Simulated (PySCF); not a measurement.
Gas-phase reaction: BH₃ + 2 BCl₃ + 3 NH → 3 BCl₂NH₂

Method: PySCF energies (xtb for GFN2) plus ideal-gas RRHO corrections (1 bar). † marks an energy on the PBE0/def2-TZVP geometry and frequencies; other levels use their own. CCSD(T) freezes the core. Open shells (unrestricted): NH (multiplicity 3); the rest are closed-shell singlets. GFN2 has no spin-polarisation term. BCl₂NH₂: computed as isolated molecules; such fragments, hydroxides, amides, oligomers or adducts are transient or little studied in the gas. CCSD(T) isn't extrapolated to the basis-set limit.

PBE/def2-SVP gives ΔH°(298 K) = -1671 kJ.

**Question.** What do PBE0/def2-SVP†, CCSD(T)/def2-SVP†, GFN2-xTB give?

**Answer.** PBE0/def2-SVP†: -1623 kJ; CCSD(T)/def2-SVP†: -1502 kJ; GFN2-xTB: -2086 kJ. For scale, ΔH°(298 K) is -1671 kJ at this level, -1602 kJ at ωB97M-V/def2-TZVP†, and runs from -2086 to -1031 kJ over the 20 levels computed († marks an energy on the PBE0/def2-TZVP geometry).
